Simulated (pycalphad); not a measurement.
Computed with pycalphad from the COST 507 light-alloy database (1999), at 1 atm. These are 1990s assessments: newer ones move some temperatures and phases.

**Al-72Sn (at.%): equilibrium cooling sequence**

| T (K) | phases above | phases below |
|---|---|---|
| 779.2 | liquid | fcc + liquid |
| 502.4 | fcc + liquid | bct (Sn) + fcc |

Changes were sought between steps of 50 K, so a narrower field can be missed.
